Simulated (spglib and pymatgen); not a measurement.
**CdCu₂: one structure**

A powder of CdCu₂ is hexagonal.

Simulated powder pattern, Mo Kα, λ = 0.71073 Å (kinematic, ideal powder, no thermal factors, no anomalous dispersion; the 18 strongest lines at most, above 1 %, up to 2θ = 45°):

```csv
2θ (°),I/Imax (%)
15.94,13
16.34,45
18.09,58
19.06,19
19.33,100
19.58,51
20.35,14
20.42,12
20.60,12
28.50,9.0
29.56,26
30.36,25
31.04,8.0
32.19,22
33.02,26
34.38,9.1
37.90,11
39.24,8.2
```

Q: Index the lines and give the lattice centring and cell parameters.

A: Centring P, a = 5.0017 Å, b = 5.0017 Å, c = 15.9030 Å, α = 90.00°, β = 90.00°, γ = 120.00°. Lines: 15.94° (1 0 -1 5), 16.34° (1 1 -2 0), 18.09° (1 0 -1 6), 19.06° (2 0 -2 1), 19.33° (1 1 -2 4), 19.58° (2 0 -2 2), 20.35° (1 0 -1 7), 20.42° (2 0 -2 3), 20.60° (0008), 28.50° (3 0 -3 0), 29.56° (2 1 -3 6)+(3 0 -3 3), 30.36° (3 0 -3 4), 31.04° (2 1 -3 7), 32.19° (2 0 -2 10), 33.02° (2 2 -4 0), 34.38° (2 0 -2 11), 37.90° (3 1 -4 6), 39.24° (2 2 -4 8). The structure behind the pattern has space group P6₃/mmc (No. 194); the lines alone need not fix it.

Structure: Materials Project mp-568315, relaxed with DFT. (spglib and pymatgen; tolerance 0.01 Å.)
